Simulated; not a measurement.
Relaxations of different proposals for one formula. [Si(Me)Cl3]+. Multiplicity 2 throughout.

Start A:

```xyz
8

C     -1.0417    -0.2030     0.0362
Si     0.8219     0.1602    -0.0286
Cl     1.8695    -1.5182     0.3924
Cl     1.3370     0.8094    -1.8737
Cl     1.2968     1.5865     1.3249
H     -1.2316    -1.2430     0.2865
H     -1.5367     0.4111     0.7833
H     -1.5152    -0.0029    -0.9209
```
Charge +1, spin multiplicity 2.

Level of theory: B3LYP (VWN5)/def2-TZVP, unrestricted as run.

```json
[
 {"": "A", "start": "torsions set: H6-C1-Si2-Cl3 = 0 deg", "first stationary point": "minimum", "final structure": "same bonds", "point group; torsions H6-C1-Si2-Cl3 (°)": "C3v; 60", "ΔE (kcal/mol)": "0.0"},
 {"": "B", "start": "torsions set: H6-C1-Si2-Cl3 = 60 deg", "first stationary point": "minimum", "final structure": "same bonds", "point group; torsions H6-C1-Si2-Cl3 (°)": "C3v; 60", "ΔE (kcal/mol)": "0.0"},
 {"": "C", "start": "torsions set: H6-C1-Si2-Cl3 = 180 deg", "first stationary point": "minimum", "final structure": "same bonds", "point group; torsions H6-C1-Si2-Cl3 (°)": "C3v; -180", "ΔE (kcal/mol)": "0.0"},
 {"": "D", "start": "torsions set: H6-C1-Si2-Cl3 = 90 deg", "first stationary point": "minimum", "final structure": "same bonds", "point group; torsions H6-C1-Si2-Cl3 (°)": "C3v; 60", "ΔE (kcal/mol)": "0.0"},
 {"": "E", "start": "reference geometry (rough parent molecule geometry)", "first stationary point": "minimum", "final structure": "same bonds", "point group; torsions H6-C1-Si2-Cl3 (°)": "C3v; 60", "ΔE (kcal/mol)": "0.0"},
 {"": "F", "start": "torsions set: H6-C1-Si2-Cl3 = -60 deg", "first stationary point": "minimum", "final structure": "same bonds", "point group; torsions H6-C1-Si2-Cl3 (°)": "C3v; -60", "ΔE (kcal/mol)": "0.0"}
]
```

ΔE is the electronic energy of the final structure above the lowest one found. Bonds are judged by distance (1.2 times the sum of covalent radii, 1.32 for bridging hydrogen, 1.5 where pieces are held stiffly; atoms across a flat four-ring of two O, N, S or halogen bridges, and doubly bridged s-block atoms, are not joined). These are local relaxations, not a global search.
